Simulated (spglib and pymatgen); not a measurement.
```cif
data_Mn3P3Rh3
_chemical_formula_sum 'Mn3 P3 Rh3'
_space_group_name_H-M_alt 'P-62m'
_space_group_IT_number 189
_space_group_name_Hall 'P -6 -2'
_cell_length_a 5.99648
_cell_length_b 5.99648
_cell_length_c 3.68179
_cell_angle_alpha 90.000
_cell_angle_beta 90.000
_cell_angle_gamma 120.000
loop_
_atom_site_label
_atom_site_type_symbol
_atom_site_symmetry_multiplicity
_atom_site_Wyckoff_symbol
_atom_site_fract_x
_atom_site_fract_y
_atom_site_fract_z
_atom_site_occupancy
Mn1 Mn 3 g 0.39479 0.39479 0.50000 1
P1 P 2 c 0.33333 0.66667 0.00000 1
P2 P 1 b 0.00000 0.00000 0.50000 1
Rh1 Rh 3 f 0.00000 0.26499 0.00000 1
```

Question: What layers does a cut along (100) meet, and what is the surface unit cell?

Answer: Surface mesh 3.682 Å × 5.996 Å, angle 90.0°, area 22.08 Å². The stacking repeats (up to a lateral shift) every 5.193 Å. Layers (atoms within 0.1 Å grouped), per mesh:

```tsv
layer	height (Å)	atoms	gap to next (Å)
1	0.00	Mn P Rh	1.38
2	1.38	Rh	0.35
3	1.73	P	0.32
4	2.05	Mn	1.09
5	3.14	Mn	0.32
6	3.46	P	0.35
7	3.82	Rh	1.38
```

Structure: Materials Project mp-1079405, relaxed with DFT. Worked out with spglib and pymatgen to 0.01 Å.
